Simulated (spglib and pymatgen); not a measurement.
Space group Pbcn (No. 60); a = 4.7285 Å, b = 6.0526 Å, c = 5.2098 Å, α = 90.00°, β = 90.00°, γ = 90.00°

```
atom  site  symmetry       x       y       z
----  ----  --------  ------  ------  ------
Mo      8d         1  0.2545  0.3780  0.0795
C       4c       .2.  0.0000  0.6225  0.2500
```

Task: Do the factor-group analysis of the Γ-point phonons.

Result: Point group mmm, 12 atoms in the primitive cell, 36 modes. Γ = 4Ag + 5B1g + 4B2g + 5B3g + 4Au + 5B1u + 4B2u + 5B3u. Acoustic: B1u + B2u + B3u. IR active: 4B1u + 3B2u + 4B3u. Raman active: 4Ag + 5B1g + 4B2g + 5B3g. Silent: 4Au. (Labels as in phonopy's character tables, standard setting.)

Coordinates from mp-1552 of the Materials Project (computed, not measured). Analysis: spglib and pymatgen, 0.01 Å.
